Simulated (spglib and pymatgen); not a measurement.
Bi10(MoO8)3: a form to analyse

```cif
data_Bi20Mo6O48
_chemical_formula_sum 'Bi20 Mo6 O48'
_space_group_name_H-M_alt 'C2'
_space_group_IT_number 5
_space_group_name_Hall 'C 2y'
_cell_length_a 23.65920
_cell_length_b 5.64764
_cell_length_c 8.69810
_cell_angle_alpha 90.000
_cell_angle_beta 95.623
_cell_angle_gamma 90.000
loop_
_atom_site_label
_atom_site_type_symbol
_atom_site_symmetry_multiplicity
_atom_site_Wyckoff_symbol
_atom_site_fract_x
_atom_site_fract_y
_atom_site_fract_z
_atom_site_occupancy
Bi1 Bi 4 c 0.03690 0.48830 0.32310 1
Bi2 Bi 4 c 0.19360 0.41160 0.54630 1
Bi3 Bi 4 c 0.26150 0.46480 0.18520 1
Bi4 Bi 4 c 0.42440 0.48800 0.40820 1
Bi5 Bi 4 c 0.14850 0.97170 0.24890 1
Mo1 Mo 4 c 0.37450 0.94570 0.07410 1
Mo2 Mo 2 a 0.00000 0.00260 0.00000 1
O1 O 4 c 0.17420 0.06410 0.64590 1
O2 O 4 c 0.32890 0.70680 0.00880 1
O3 O 4 c 0.05970 0.18400 0.05800 1
O4 O 2 b 0.50000 0.20020 0.50000 1
O5 O 4 c 0.22330 0.23410 0.34790 1
O6 O 2 b 0.50000 0.71520 0.50000 1
O7 O 4 c 0.48740 0.33210 0.16300 1
O8 O 4 c 0.10750 0.62500 0.08210 1
O9 O 4 c 0.32620 0.12820 0.16620 1
O10 O 4 c 0.07390 0.37440 0.77040 1
O11 O 4 c 0.39580 0.25190 0.59250 1
O12 O 4 c 0.10890 0.24170 0.42120 1
O13 O 4 c 0.27600 0.25080 0.68530 1
```

Problem. Treat the ions as point charges Bi +3, Mo +6, O -2: what are the Madelung potentials and the lattice sum per formula unit?

Solution. Ewald energy -1537.34 eV per Bi10(MoO8)3 (-148331 kJ/mol). Potentials: Bi (4c at 0.037, 0.488, 0.323) -32.08 V, Bi (4c at 0.194, 0.412, 0.546) -35.03 V, Bi (4c at 0.262, 0.465, 0.185) -30.09 V, Bi (4c at 0.424, 0.488, 0.408) -33.16 V, Bi (4c at 0.148, 0.972, 0.249) -31.79 V, Mo (4c) -55.56 V, Mo (2a) -53.67 V, O (4c at 0.174, 0.064, 0.646) 16.53 V, O (4c at 0.329, 0.707, 0.009) 30.45 V, O (4c at 0.060, 0.184, 0.058) 33.26 V, O (2b at 0.500, 0.200, 0.500) 16.39 V, O (4c at 0.223, 0.234, 0.348) 16.08 V, O (2b at 0.500, 0.715, 0.500) 16.66 V, O (4c at 0.487, 0.332, 0.163) 30.26 V, O (4c at 0.107, 0.625, 0.082) 29.69 V, O (4c at 0.326, 0.128, 0.166) 28.58 V, O (4c at 0.074, 0.374, 0.770) 28.36 V, O (4c at 0.396, 0.252, 0.592) 16.04 V, O (4c at 0.109, 0.242, 0.421) 15.97 V, O (4c at 0.276, 0.251, 0.685) 16.50 V (zero of potential: the cell average). This is the point-charge term alone, without repulsion, polarisation or covalency.

The structure is the DFT-relaxed one (GGA, GGA+U or r2SCAN) of Materials Project entry mp-558215. By spglib and pymatgen, symprec 0.01 Å.
